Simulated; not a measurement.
One thermal frame of CsPbCl3 (cubic perovskite; a high-temperature form), cell Cs8Pb8Cl24, begun in the crystal structure [in the run: the framework stayed ordered while some atoms moved; mean temperature 669 K (target 670 K); density 3.56 g/cm³, volume +18 % from the start crystal's], 670 K, computed (plane waves, PAW) at several levels on the same positions and k-sampling (Γ only); no spin polarisation or spin-orbit coupling.

The frame comes from MD with PBE. The base level is PBE (cutoff 420 eV), whose static pressure on this k-sampling is 0.1 GPa. On the run's last frame a denser k-mesh moved the forces by 0.065 eV/Å rms, the static pressure by -0.27 GPa and the free energy by -27 meV/atom, which is about how far such values are converged. That check is the base level's. Differences between levels on one k-sampling err less than the absolute values. Cutoffs of the other levels: 500 eV for r2SCAN, the files' default (420 eV for most) otherwise. Volume per atom 41.70 Å³.

| level | static pressure less the base's (GPa) | rms force change from the base (eV/Å) | gap at the supercell's Γ (eV) | cost |
|---|---|---|---|---|
| PBE | 0 | 0 | 2.80 | (base) |
| r2SCAN | -0.6 | 0.04 | 3.20 | (not compared) |

The program is an electronic-structure code.
